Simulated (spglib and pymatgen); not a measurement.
Space group Pnma (No. 62); a = 6.408 Å, b = 3.880 Å, c = 7.664 Å, α = β = γ = 90.00°

| atom | site | symmetry | x | y | z |
|---|---|---|---|---|---|
| Pb | 4c | .m. | 0.2449 | 0.7500 | 0.3941 |
| F | 4c | .m. | 0.4741 | 0.2500 | 0.1535 |
| F | 4c | .m. | 0.1408 | 0.7500 | 0.0651 |

All F atoms are moved by 0.15 Å along [010], the rest is kept.

What space group results, and how do the sites split?

Orthorhombic, point group mm2 (order 4, from 8), Pearson symbol oP12. Geometry alone; nothing is said of energy. Sites in one of the equivalent settings:

Space group Pna2₁ (No. 33); a = 6.408 Å, b = 7.664 Å, c = 3.880 Å, α = β = γ = 90.00°

```
atom  site  symmetry       x       y       z
----  ----  --------  ------  ------  ------
Pb      4a         1  0.2449  0.3941  0.7500
F       4a         1  0.4741  0.1535  0.2113
F       4a         1  0.1408  0.0651  0.7113
```

Coordinates from mp-2511 of the Materials Project (computed, not measured). By spglib and pymatgen, symprec 0.01 Å.
